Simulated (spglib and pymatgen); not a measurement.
Er7Co6Sn23: a form to analyse

A powder of Er₇Co₆Sn₂₃ is trigonal.

Simulated powder pattern, Cu Kα, λ = 1.54184 Å (kinematic, ideal powder, no thermal factors, no anomalous dispersion; the 18 strongest lines at most, above 1 %, up to 2θ = 90°):

| 2θ (°) | I/Imax (%) |
|---|---|
| 33.12 | 18 |
| 33.50 | 100 |
| 33.80 | 64 |
| 34.87 | 54 |
| 36.65 | 11 |
| 37.18 | 47 |
| 37.35 | 29 |
| 38.26 | 22 |
| 41.80 | 19 |
| 44.42 | 10 |
| 48.19 | 9.4 |
| 57.41 | 21 |
| 57.50 | 13 |
| 58.44 | 12 |
| 61.47 | 22 |
| 65.77 | 9.2 |
| 66.33 | 13 |
| 68.13 | 8.1 |

Question: Assign Miller indices and find the cell.

Answer: Centring P, a = b = 9.630 Å, c = 9.809 Å, α = β = 90.00°, γ = 120.00°. Lines: 33.12° (1 1 -2 3), 33.50° (0 3 -3 1)+(3 0 -3 1), 33.80° (1 2 -3 2)+(2 1 -3 2), 34.87° (2 0 -2 3)+(0 2 -2 3), 36.65° (0004), 37.18° (3 0 -3 2)+(0 3 -3 2), 37.35° (2 2 -4 0), 38.26° (0 1 -1 4)+(1 0 -1 4), 41.80° (2 2 -4 2), 44.42° (4 0 -4 1)+(0 4 -4 1), 48.19° (3 1 -4 3)+(1 3 -4 3), 57.41° (3 3 -6 0), 57.50° (0 3 -3 5)+(3 0 -3 5), 58.44° (5 0 -5 2)+(0 5 -5 2), 61.47° (2 3 -5 4)+(3 2 -5 4), 65.77° (2 4 -6 3)+(4 2 -6 3), 66.33° (3 0 -3 6)+(0 3 -3 6), 68.13° (6 0 -6 1)+(0 6 -6 1). The structure behind the pattern has space group P-3m1 (No. 164); the lines alone need not fix it.

The structure is the DFT-relaxed one (GGA, GGA+U or r2SCAN) of Materials Project entry mp-1213283. Analysis: spglib and pymatgen, 0.01 Å.
